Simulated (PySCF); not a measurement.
Gas-phase reaction: 2 SnBr2 + 2 CCl4 → 2 SnCl2 + 2 Br2 + C2Cl4

Computed with PySCF and rigid-rotor harmonic-oscillator thermochemistry at 1 bar. † marks an energy on the PBE0/def2-TZVP geometry and frequencies; other levels use their own. CCSD(T) freezes the core. All species are closed-shell singlets. Sn: scalar-relativistic def2 core potential, no spin-orbit coupling. Br: all electrons, no relativistic terms. CCSD(T) isn't extrapolated to the basis-set limit; its ΔH°(298 K) is 81.1 kJ in def2-SVP and 61.0 kJ in def2-TZVPP. The harmonic model lacks anharmonicity and excited electronic states, which grow with temperature; levels with a mode under 35 cm⁻¹ are left out. Soft modes under 120 cm⁻¹ make the harmonic entropy rough for SnBr2, SnCl2, C2Cl4.

ΔH° and ΔS° at 298 K: BLYP/def2-TZVP† 0 kJ, 165 J/K; CCSD(T)/def2-TZVPP† 61 kJ, 165 J/K; PBE/def2-SVP 61 kJ, 165 J/K.

Question: With the heat capacities included, give log10 K (1 bar) at 600, 800, 1000, 1400, 1600 K from BLYP/def2-TZVP†, CCSD(T)/def2-TZVPP†, PBE/def2-SVP.

Answer: 
```csv
T (K),BLYP/def2-TZVP†,CCSD(T)/def2-TZVPP†,PBE/def2-SVP
600,8.6,3.2,3.2
800,8.5,4.5,4.5
1000,8.4,5.2,5.2
1400,8.3,6.0,6.0
1600,8.2,6.2,6.2
```
